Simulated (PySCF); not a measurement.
Calculation: TPSSh-D3(BJ)/def2-TZVP // B3LYP-D3(BJ)/def2-TZVP (PySCF). Gas-phase values, no solvent. 

Reference species (SMILES): `[NH2][AlH]` (neutral, multiplicity 2).

```json
{
  "highest_occupied_spin_orbital": "-5.04 eV"
}
```

Changed species: `[Al]([NH2])[NH2]` (radical fragment; the reference has radical fragment).

Problem. What does the change do to the highest occupied spin orbital?

Solution. the highest occupied spin orbital increases by 0.07 eV, to -4.97 eV.
